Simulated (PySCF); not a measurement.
Gas-phase reaction: InHCl2 + H2 = InH2Cl + HCl

Method: PySCF energies (xtb for GFN2) plus ideal-gas RRHO corrections (1 bar). † marks an energy on the PBE0/def2-TZVP geometry and frequencies; other levels use their own. MP2 and CCSD(T) freeze the core. All species are closed-shell singlets. In: scalar-relativistic def2 core potential, no spin-orbit coupling. InHCl2, InH2Cl: computed as isolated molecules; such fragments, hydroxides, amides, oligomers or adducts are transient or little studied in the gas. MP2 isn't extrapolated to the basis-set limit. CCSD(T) isn't extrapolated to the basis-set limit.

| level | ΔH°(298 K), kJ |
|---|---|
| BLYP/def2-TZVP† | 96 |
| CCSD(T)/def2-TZVPP† | … |
| GFN2-xTB | … |
| MP2/def2-SVP† | 102 |
| PBE0/def2-QZVP† | 91 |

Task: Fill in the missing entries.

Result: 
- CCSD(T)/def2-TZVPP†, ΔH°(298 K), kJ: 94
- GFN2-xTB, ΔH°(298 K), kJ: 107
